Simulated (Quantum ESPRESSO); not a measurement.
## Parameter sweep on SiO₂ (P3_121, 9 atoms in the cell)

```yaml
crystal:
  lattice:
    - [4.84420, 0.00000, 0.00000]
    - [-2.42210, 4.19520, 0.00000]
    - [0.00000, 0.00000, 5.35309]
  atoms:
    - { symbol: Si, position: [0.53109, 0.53109, 0.00000] }
    - { symbol: Si, position: [0.46891, 0.00000, 0.33333] }
    - { symbol: Si, position: [0.00000, 0.46891, 0.66667] }
    - { symbol: O, position: [0.26922, 0.41339, 0.78489] }
    - { symbol: O, position: [0.58661, 0.85583, 0.11822] }
    - { symbol: O, position: [0.14417, 0.73078, 0.45156] }
    - { symbol: O, position: [0.41339, 0.26922, 0.21511] }
    - { symbol: O, position: [0.85583, 0.58661, 0.88178] }
    - { symbol: O, position: [0.73078, 0.14417, 0.54844] }
```

Base run A: PBE, GBRV 1.5 ultrasoft (PBE) pseudopotentials run with Quantum ESPRESSO, self-consistent single point.

Its settings: ecutwfc = 40 Ry; ecutrho = 200 Ry; occupations = smearing; smearing = gaussian; degauss = 0.000734986 Ry; potentials = {Si: si_pbe_v1.uspp.F.UPF, O: o_pbe_v1.2.uspp.F.UPF}; K_POINTS = automatic 4 4 3 0 0 0; conv_thr = 1e-10 Ry.

The starting cell comes from a database of computed structures (which also holds hypothetical and non-ambient phases and stackings), without a prior relaxation at this level. Its lattice was rescaled by a random factor within 2.5 % of one. In the base run, with a pressure of about 16 GPa the cell is away from its equilibrium volume at this level.

Absolute energies have different zeros for different potentials, functionals, Hubbard and dispersion terms and are not compared across them.

Runs:
- B: pseudopotentials: {Si: si_pbe_v1.uspp.F.UPF, O: o_pbe_v1.2.uspp.F.UPF} → {Si: si_lda_v1.uspp.F.UPF, O: o_lda_v1.2.uspp.F.UPF} [LDA (PZ)]
- C: pseudopotentials: {Si: si_pbe_v1.uspp.F.UPF, O: o_pbe_v1.2.uspp.F.UPF} → {Si: si_pbesol_v1.uspp.F.UPF, O: o_pbesol_v1.2.uspp.F.UPF} [PBEsol]
- D: input_dft: default → rpbe [RPBE]
- E: input_dft: default → revpbe [revPBE]
- F: input_dft: default → blyp [BLYP]
- G: input_dft: default → wc [Wu-Cohen GGA]
- H: input_dft: default → pw91 [PW91]
- I: input_dft: default → vdw-df2 [vdW-DF2]
- J: input_dft: default → vdw-df-cx [vdW-DF-cx]
- K: input_dft: default → rvv10 [rVV10]

```json
[
 {"run": "A", "pressure (GPa)": "15.56", "largest force (eV/Å)": "0.833", "gap on the mesh (eV)": "6.317", "rough core time (s)": "20"},
 {"run": "B", "pressure (GPa)": "7.60", "largest force (eV/Å)": "0.499", "gap on the mesh (eV)": "6.045", "rough core time (s)": "20"},
 {"run": "C", "pressure (GPa)": "12.60", "largest force (eV/Å)": "0.741", "gap on the mesh (eV)": "6.178", "rough core time (s)": "20"},
 {"run": "D", "pressure (GPa)": "17.35", "largest force (eV/Å)": "0.838", "gap on the mesh (eV)": "6.603", "rough core time (s)": "20"},
 {"run": "E", "pressure (GPa)": "16.94", "largest force (eV/Å)": "0.833", "gap on the mesh (eV)": "6.555", "rough core time (s)": "20"},
 {"run": "F", "pressure (GPa)": "?", "largest force (eV/Å)": "0.911", "gap on the mesh (eV)": "6.378", "rough core time (s)": "20"},
 {"run": "G", "pressure (GPa)": "?", "largest force (eV/Å)": "0.790", "gap on the mesh (eV)": "6.196", "rough core time (s)": "20"},
 {"run": "H", "pressure (GPa)": "15.29", "largest force (eV/Å)": "0.815", "gap on the mesh (eV)": "6.337", "rough core time (s)": "20"},
 {"run": "I", "pressure (GPa)": "18.83", "largest force (eV/Å)": "1.052", "gap on the mesh (eV)": "6.144", "rough core time (s)": "80"},
 {"run": "J", "pressure (GPa)": "13.87", "largest force (eV/Å)": "0.893", "gap on the mesh (eV)": "6.328", "rough core time (s)": "80"},
 {"run": "K", "pressure (GPa)": "16.22", "largest force (eV/Å)": "1.014", "gap on the mesh (eV)": "5.943", "rough core time (s)": "20"}
]
```

**Question.** What belongs in the gaps?

**Answer.** 
- F, pressure (GPa): 18.57
- G, pressure (GPa): 13.54
